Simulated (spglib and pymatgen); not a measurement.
An unreduced description of a crystal follows.

```
CELL_PARAMETERS angstrom
     -4.26952     9.46079     0.00000
     -2.13476    -4.73039     6.20558
      2.13476    -4.73039     6.20558
ATOMIC_POSITIONS crystal
  Ga 0.28816 0.08006 0.56725
  Ga 0.99658 0.64528 0.54931
  Ga 0.42968 0.73042 0.50065
  Ga 0.56180 0.08006 0.11453
  Ga 0.85506 0.99492 0.61591
  Ga 0.11956 0.73042 0.88041
  Ga 0.64237 0.86267 0.05828
  Ga 0.16518 0.99492 0.23615
  Ga 0.72294 0.64528 0.00203
  Lu 0.44214 0.36267 0.15782
  Lu 0.14237 0.36267 0.55828
  Lu 0.84260 0.36267 0.95874
  Pd 0.82337 0.18167 0.73928
  Pd 0.46137 0.54367 0.37728
```

Find the space group, the conventional cell and the occupied Wyckoff positions.

Orthorhombic, point group mmm, Pearson symbol oI28; the primitive cell holds 14 atoms. Sites, in one of the equivalent choices of origin:

Space group Immm (No. 71); a = 4.2695 Å, b = 9.4608 Å, c = 12.4112 Å, α = β = γ = 90.00°

```tsv
atom	site	symmetry	x	y	z
Lu	2c	mmm	0.0000	0.0000	0.5000
Lu	4i	mm2	0.0000	0.0000	0.2002
Ga	8l	m..	0.0000	0.2826	0.3632
Ga	8l	m..	0.0000	0.3678	0.1551
Ga	2b	mmm	0.5000	0.0000	0.0000
Pd	4g	m2m	0.0000	0.1810	0.0000
```

Structure: Materials Project mp-1104225, relaxed with DFT. (spglib and pymatgen; tolerance 0.01 Å.)
